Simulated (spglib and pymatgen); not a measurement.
## CsSiBiS₄: a form to analyse

Space group P2₁/c (No. 14); a = 9.498 Å, b = 7.127 Å, c = 13.106 Å, α = 90.00°, β = 108.09°, γ = 90.00°

```
atom  site  symmetry       x       y       z
----  ----  --------  ------  ------  ------
Cs      4e         1  0.4267  0.2393  0.1048
Si      4e         1  0.1760  0.7353  0.1534
Bi      4e         1  0.0543  0.8473  0.3707
S       4e         1  0.2091  0.9910  0.2426
S       4e         1  0.0565  0.2060  0.4416
S       4e         1  0.2138  0.5100  0.2642
S       4e         1  0.3062  0.7313  0.0477
```

Primitive lattice vectors (Å):
```
 9.4975   0.0000   0.0000
 0.0000   7.1273   0.0000
-4.0691   0.0000  12.4581
```

Question: Give the reciprocal lattice vectors (with 2π) and the volume of the Brillouin zone.

Answer: rows in 1/Å:
```
0.6616  0.0000  0.2161
0.0000  0.8816  0.0000
0.0000  0.0000  0.5043
```

Zone volume 0.2941 Å⁻³.

Question: Reduce the Γ-centred 3×3×2 Monkhorst–Pack mesh by symmetry and time reversal: how many points are left?

Answer: 8 of 18.

The structure is the DFT-relaxed one (GGA, GGA+U or r2SCAN) of Materials Project entry mp-558426. (spglib and pymatgen; tolerance 0.01 Å.)
